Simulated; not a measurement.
Consider the energy of the reaction as written. Reaction: 4 S (Fddd) + Li (bcc) + 2 Mo (bcc) → cell A. Negative: the products are lower in energy.

Cell A: a stack of composition LiMo2S4 on the in-plane vectors of MoS2 (R3m) (0001), but not a cut of that crystal, 7 atoms, hexagonal cell of 3.15 Å (8.6 Å²), symmetry P-3m1 within 0.02 Å, 9.9 Å thick under 15 Å of vacuum, so it may be strained; planes from bottom to top: S | Mo | S | Li | S | Mo | S; foreign atoms: Li bound to 6 S at 2.51 Å; a model cell; partly filled levels (a metallic host or states in the gap) with PBE; spin state with PBE: no moments, k-point mesh 11×11×1.
```
CELL_PARAMETERS angstrom
      3.15319     0.00000     0.00000
     -1.57660     2.73074     0.00000
      0.00000     0.00000    25.02815
ATOMIC_POSITIONS crystal
  Mo 0.33333 0.66667 0.36517
  S  0.66667 0.33333 0.43098
  S  0.66667 0.33333 0.30265
  Mo 0.66667 0.33333 0.63483
  S  0.33333 0.66667 0.69735
  S  0.33333 0.66667 0.56902
  Li 0.00000 0.00000 0.50000
```

Reference: S (Fddd), 32 atoms in the cell, k-point mesh 4×4×4 on the run's own vectors. Conventional cell: a = 10.3249 Å, b = 12.6972 Å, c = 24.3792 Å, α = 90.00°, β = 90.00°, γ = 90.00°.

Reference: Li (bcc, Im-3m), 1 atom in the cell, k-point mesh 24×24×24 on the run's own vectors. Conventional cell: a = b = c = 3.322 Å, α = β = γ = 90.00°.

Reference: Mo (bcc, Im-3m), 1 atom in the cell; spin state with PBE: run without spin, k-point mesh 26×26×26 on the run's own vectors. Conventional cell: a = b = c = 3.131 Å, α = β = γ = 90.00°.

Computed with an electronic-structure code (plane waves, PAW), its PAW set soft_1, cutoff 420 eV, 500 eV for r2SCAN. The structures are at rest with PBE+D3(BJ), within the held lattices; other levels are single points on them. Neutral cells; Fermi-Dirac smearing of at most 0.10 eV in the solids, energies taken to zero width. The lattices are those relaxed with PBE+D3(BJ) or held as stated, so at other levels the solids can be strained, which adds to the spread. Larger cells are relaxed from a start prepared with the learned potential CHGNet, on a coarser mesh till forces fall under 0.03 eV/Å, which some starts already meet. A dispersion term (D3(BJ), or D4 for r2SCAN) was computed beside these levels and is taken off wherever the name lacks it. Space groups of crystals are read within 0.01 Å. No zero-point or thermal terms. The structures are the rest points that the relaxations reached, not proven lowest. No Hubbard U is applied. Values are for these cell sizes.

Question: What is the computed value (r2SCAN+D4)?

Answer: -6.28 eV, for 4 S (Fddd) + Li (bcc) + 2 Mo (bcc) → cell A.

Question: What do the other levels give, and how wide is the spread?

Answer: 
```json
[
 {"Method": "PBE", "value (eV)": "-5.82", "less r2SCAN+D4": "0.46"},
 {"Method": "PBE+D3(BJ)", "value (eV)": "-5.92", "less r2SCAN+D4": "0.36"},
 {"Method": "r2SCAN", "value (eV)": "-6.28", "less r2SCAN+D4": "0.00"}
]
```

The levels shown span 0.46 eV, from r2SCAN (-6.28) to PBE (-5.82).

The program is a quantum-chemistry and plane-wave code.
